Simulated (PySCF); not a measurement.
C₂H₆O₂Si₂. Atoms are numbered in the order given.

```xyz
12

C      0.6605     0.1238     1.6658
C     -0.6605    -0.1238     1.6658
O     -1.4811    -0.2775     0.5842
Si    -1.1568     0.1823    -1.0127
Si     1.1568    -0.1823    -1.0127
O      1.4811     0.2775     0.5842
H      1.1807     0.2349     2.6203
H     -1.1807    -0.2349     2.6203
H     -2.0165    -0.6599    -1.8849
H     -1.5033     1.6192    -1.2260
H      1.5033    -1.6192    -1.2260
H      2.0165     0.6599    -1.8849
```

Geometry: B3LYP-D3(BJ)/def2-SVP. This is a generated structure with no PubChem entry under its InChIKey; it may be hypothetical.

Computed with B3LYP/pcSseg-1 (PySCF).

GIAO shieldings, no solvent; atoms listed in one row are averaged. δ = σ(ref) − σ: ¹³C against TMS (σ = 181.3 ppm); ¹⁷O against H2O (σ = 333.8 ppm); ²⁹Si against TMS (σ = 338.7 ppm); ¹H against TMS (σ = 31.68 ppm), references at their B3LYP-D3(BJ)/def2-TZVP geometries, non-relativistic.

```
nucleus     atoms  count  δ (ppm)
-------  --------  -----  -------
¹³C        C1, C2      2    136.1
¹⁷O        O3, O6      2     75.2
²⁹Si     Si4, Si5      2    -33.7
¹H         H7, H8      2     5.95
¹H       H10, H11      2     5.58
¹H        H9, H12      2     5.41
```
